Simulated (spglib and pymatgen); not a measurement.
Space group P6/mmm (No. 191); a = 4.998 Å, b = 4.998 Å, c = 4.116 Å, α = 90.00°, β = 90.00°, γ = 120.00°

| atom | site | symmetry | x | y | z |
|---|---|---|---|---|---|
| Fe | 3f | mmm | 0.0000 | 0.5000 | 0.0000 |
| Ge | 1a | 6/mmm | 0.0000 | 0.0000 | 0.0000 |
| Ge | 2d | -6m2 | 0.3333 | 0.6667 | 0.5000 |

Q: List the spots of the zero-order Laue zone for the beam along [111].

A: one of each Friedel pair, out to 0.87 1/Å (kinematic intensities, thin crystal, no double diffraction; above 0.5 % of the strongest):

```csv
hkl,g (1/Å),d (Å),I (%)
1 -1 0,0.231,4.328,30
1 0 -1,0.335,2.983,25
0 1 -1,0.335,2.983,25
2 -2 0,0.462,2.164,100
2 -1 -1,0.468,2.136,47
1 -2 1,0.468,2.136,47
1 1 -2,0.630,1.589,30
3 -2 -1,0.658,1.520,7.2
2 -3 1,0.658,1.520,7.2
2 0 -2,0.671,1.491,49
0 2 -2,0.671,1.491,49
3 -3 0,0.693,1.443,24
3 -1 -2,0.781,1.281,3.9
1 -3 2,0.781,1.281,3.9
4 -3 -1,0.868,1.152,4.0
3 -4 1,0.868,1.152,4.0
```

Coordinates from mp-22478 of the Materials Project (computed, not measured). Worked out with spglib and pymatgen to 0.01 Å.
